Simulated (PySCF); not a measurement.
Gas-phase reaction: Si + C4H6 (butadiene) ⇌ (CH3)2Si + 2 C

Energies from PySCF, thermal terms from the rigid-rotor harmonic-oscillator model, ideal gas at 1 bar. † marks an energy on the PBE0/def2-TZVP geometry and frequencies; other levels use their own. 6-31G* has spherical d functions here. Open shells (unrestricted): Si (multiplicity 3), C (multiplicity 3); the rest are closed-shell singlets. Spin-orbit splitting is ignored; it lowers the true energy and changes the entropy of Si, C. B3LYP is the form with VWN-RPA correlation. (CH3)2Si: computed as isolated molecules; such fragments, hydroxides, amides, oligomers or adducts are transient or little studied in the gas.

PBE/def2-TZVP† gives ΔH°(298 K) = 1087 kJ.

Question: What do M06-2X/def2-TZVP†, HF/def2-TZVP†, B3LYP/6-31G* give?

Answer: M06-2X/def2-TZVP†: 1004 kJ; HF/def2-TZVP†: 751 kJ; B3LYP/6-31G*: 1028 kJ. For scale, ΔH°(298 K) is 1087 kJ at this level, 999 kJ at ωB97M-V/def2-TZVP†, and runs from 747 to 1399 kJ over the 20 levels computed.
